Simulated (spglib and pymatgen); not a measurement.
Simulated powder pattern, Cu Kα, λ = 1.54184 Å (kinematic, ideal powder, no thermal factors, no anomalous dispersion; the 14 strongest lines at most, above 1 %, up to 2θ = 90°):

```
2θ (°)  I/Imax (%)
------  ----------
13.82           33
14.30           30
18.61           29
19.62           31
20.25           41
26.90           74
27.51           69
27.57           80
27.70           81
27.85           48
28.82           40
31.85           46
32.19          100
33.60           33
```

Problem. Pick the candidate that matches the pattern.
A. KMnPO4, P-1 (No. 2), a = 5.5665 Å, b = 8.7832 Å, c = 9.0574 Å, α = 88.03°, β = 89.14°, γ = 87.72°
B. NaMnPO4, Pnma (No. 62), a = 9.2138 Å, b = 6.9806 Å, c = 5.1724 Å, α = β = γ = 90.00°
C. KMn(PO3)3, P-6c2 (No. 188), a = b = 6.7604 Å, c = 10.1844 Å, α = β = 90.00°, γ = 120.00°
D. LiMnPO4, Pnma (No. 62), a = 10.5942 Å, b = 6.1786 Å, c = 4.7920 Å, α = β = γ = 90.00°

Solution. A, KMnPO4, P-1 (No. 2), a = 5.5665 Å, b = 8.7832 Å, c = 9.0574 Å, α = 88.03°, β = 89.14°, γ = 87.72°

Other candidates: LiMnPO4, DFT-relaxed, Materials Project mp-18997; KMn(PO3)3, DFT-relaxed, Materials Project mp-1211527; NaMnPO4, DFT-relaxed, Materials Project mp-17967.

The structure is the DFT-relaxed one (GGA, GGA+U or r2SCAN) of Materials Project entry mp-555605. (spglib and pymatgen; tolerance 0.01 Å.)
